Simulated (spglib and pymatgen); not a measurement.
# Sm$_{2}$SiSeO$_{4}$: a form to analyse

The cell below is in an arbitrary setting: basis, origin, orientation and order of atoms are not standard.

```xyz
32
Lattice="-6.1814 7.1479 0.0000 6.1814 0.0000 11.0245 6.1814 -7.1479 -11.0245" Properties=species:S:1:pos:R:3 pbc="T T T"
O      6.1577    -2.0847    -0.2899
O     -0.0236     2.5252     0.4167
O      2.7710     1.4892     5.9290
O      4.1615    -3.4515    -4.1395
O     -0.0236     5.0631     5.9290
O     -2.0198     3.8919     1.3728
O      4.7672     0.1224    -1.2460
O      6.1577    -4.6227    -5.8022
O      2.7710    -1.0487     0.4167
O      2.7710     1.4892    -0.2899
O      4.7672     0.3180     1.3728
O      4.7672     0.3180     4.2663
O      4.1615    -3.2559    -6.7583
O     -2.0198     3.6964    -1.2460
O      2.7710    -1.0487    -5.8022
O      4.7672     0.1224     6.8851
Se     1.8231    -0.6983    -2.6927
Se     7.1057    -4.2722    -2.6927
Se     7.1057    -2.4352     2.8195
Se     1.8231     1.1387     2.8195
Si    -1.0106     3.7942     0.0634
Si     5.1708    -3.3537    -5.4489
Si     3.7580     0.2202     5.5757
Si     3.7580     0.2202     0.0634
Sm     5.2793    -1.8012    -2.6927
Sm    -2.5319     5.8156     2.8195
Sm     5.2793    -4.9062    -8.2050
Sm     8.2315    -3.3537     0.0634
Sm     2.0501     3.7942     5.5757
Sm     0.6973     0.2202    -5.4489
Sm     3.6494     1.7727     8.3318
Sm     0.6973     0.2202     0.0634
```

### Question
What is the symmetry of this crystal? Give space group, standard cell and sites.

### Answer
Orthorhombic, point group mmm, Pearson symbol oP32; the primitive cell holds 32 atoms. Sites, in one of the equivalent choices of origin:

Space group Pbcm (No. 57); a = 6.1814 Å, b = 7.1479 Å, c = 11.0245 Å, α = β = γ = 90.00°

| atom | site | symmetry | x | y | z |
|---|---|---|---|---|---|
| Sm | 4c | 2.. | 0.6094 | 0.2500 | 0.0000 |
| Sm | 4d | ..m | 0.1318 | 0.4672 | 0.2500 |
| Si | 4c | 2.. | 0.1143 | 0.2500 | 0.0000 |
| Se | 4d | ..m | 0.4273 | 0.1215 | 0.2500 |
| O | 8e | 1 | 0.2739 | 0.4275 | 0.0321 |
| O | 8e | 1 | 0.0490 | 0.7363 | 0.1188 |

Coordinates from mp-18610 of the Materials Project (computed, not measured). (spglib and pymatgen; tolerance 0.01 Å.)
